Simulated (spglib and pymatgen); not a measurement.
```
CELL_PARAMETERS angstrom
      2.85141     1.64626     4.65336
     -2.85141     1.64626     4.65336
      0.00000    -3.29252     4.65336
ATOMIC_POSITIONS crystal
  Sc 0.50000 0.50000 0.50000
  Sc 0.00000 0.00000 0.00000
  F  0.72658 0.25000 0.77342
  F  0.27342 0.75000 0.22658
  F  0.77342 0.72658 0.25000
  F  0.22658 0.27342 0.75000
  F  0.25000 0.77342 0.72658
  F  0.75000 0.22658 0.27342
```

Question: What is the symmetry of this crystal? Give space group, standard cell and sites.

Answer: Trigonal, point group -3m, Pearson symbol hR8; the primitive cell holds 8 atoms. Sites, in one of the equivalent choices of origin:

Space group R-3c, hexagonal axes (No. 167); a = 5.7028 Å, b = 5.7028 Å, c = 13.9601 Å, α = 90.00°, β = 90.00°, γ = 120.00°

```
atom  site  symmetry       x       y       z
----  ----  --------  ------  ------  ------
Sc      6b       -3.  0.0000  0.0000  0.0000
F      18e        .2  0.4766  0.4766  0.2500
```

Coordinates from mp-1078300 of the Materials Project (computed, not measured). (spglib and pymatgen; tolerance 0.01 Å.)
